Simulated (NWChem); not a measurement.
```tsv
	SMILES	formula	geometry optimised at
A	O=C=N[SiH2][SiH3]	CH5NOSi2	B3LYP/6-31G* (spherical d)
B	[SiH3][Si@H]1N=CO1	CH5NOSi2	B3LYP/6-31G* (spherical d)
C	O[Si@H]1N=C[SiH2]1	CH5NOSi2	B3LYP/6-31G* (spherical d)
D	[SiH3][SiH2]OC#N	CH5NOSi2	B3LYP/6-31G* (spherical d)
```

Task: Rank by dipole moment, lowest first, as NWChem gives it at M06-2X/def2-TZVP. Flexible species stand in one conformer each, which need not be the lowest.

Result: C (1.12 D), B (1.55 D), A (2.46 D), D (4.72 D)
